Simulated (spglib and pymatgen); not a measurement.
Space group Immm (No. 71); a = 4.232 Å, b = 4.866 Å, c = 19.253 Å, α = β = γ = 90.00°

```tsv
atom	site	symmetry	x	y	z
Sr	4j	mm2	0.5000	0.0000	0.1846
Sr	2a	mmm	0.0000	0.0000	0.0000
Al	4i	mm2	0.0000	0.0000	0.4334
Ge	4j	mm2	0.0000	0.5000	0.1405
```

**Question.** Do the factor-group analysis of the Γ-point phonons.

**Answer.** Point group mmm, 7 atoms in the primitive cell, 21 modes. Γ = 3Ag + 3B2g + 3B3g + 4B1u + 4B2u + 4B3u. Acoustic: B1u + B2u + B3u. IR active: 3B1u + 3B2u + 3B3u. Raman active: 3Ag + 3B2g + 3B3g. Silent: none. (Labels as in phonopy's character tables, standard setting.)

Structure: Materials Project mp-10671, relaxed with DFT. (spglib and pymatgen; tolerance 0.01 Å.)
